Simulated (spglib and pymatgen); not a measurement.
Simulated powder pattern, Co Kα, λ = 1.79026 Å (kinematic, ideal powder, no thermal factors, no anomalous dispersion; the 14 strongest lines at most, above 1 %, up to 2θ = 90°):

```json
[
 {"2θ (°)": "34.26", "I/Imax (%)": "37"},
 {"2θ (°)": "34.84", "I/Imax (%)": "38"},
 {"2θ (°)": "37.83", "I/Imax (%)": "26"},
 {"2θ (°)": "40.24", "I/Imax (%)": "29"},
 {"2θ (°)": "40.86", "I/Imax (%)": "29"},
 {"2θ (°)": "43.58", "I/Imax (%)": "28"},
 {"2θ (°)": "43.62", "I/Imax (%)": "100"},
 {"2θ (°)": "43.90", "I/Imax (%)": "89"},
 {"2θ (°)": "43.93", "I/Imax (%)": "31"},
 {"2θ (°)": "44.50", "I/Imax (%)": "47"},
 {"2θ (°)": "48.78", "I/Imax (%)": "50"},
 {"2θ (°)": "48.96", "I/Imax (%)": "25"},
 {"2θ (°)": "49.52", "I/Imax (%)": "24"},
 {"2θ (°)": "49.55", "I/Imax (%)": "64"}
]
```

Q: To which candidate does the pattern belong?
(A) Y(Mo3Se4)2, R-3, hexagonal axes (No. 148), a = b = 9.5306 Å, c = 11.9060 Å, α = β = 90.00°, γ = 120.00°
(B) Y2Si4Mo3, P2₁/c (No. 14), a = 6.8472 Å, b = 6.9145 Å, c = 6.7373 Å, α = γ = 90.00°, β = 108.84°
(C) Y2Co3Si5, C2/c (No. 15), a = 10.7059 Å, b = 11.3600 Å, c = 5.4855 Å, α = γ = 90.00°, β = 118.72°
(D) Y2Mo2O7, Fd-3m, origin choice 1 (No. 227), a = b = c = 10.4235 Å, α = β = γ = 90.00°

A: B, Y2Si4Mo3, P2₁/c (No. 14), a = 6.8472 Å, b = 6.9145 Å, c = 6.7373 Å, α = γ = 90.00°, β = 108.84°

Other candidates: Y2Co3Si5, DFT-relaxed, Materials Project mp-1188435; Y2Mo2O7, DFT-relaxed, Materials Project mp-18265; Y(Mo3Se4)2, DFT-relaxed, Materials Project mp-1103848.

The structure is the DFT-relaxed one (GGA, GGA+U or r2SCAN) of Materials Project entry mp-2932. By spglib and pymatgen, symprec 0.01 Å.
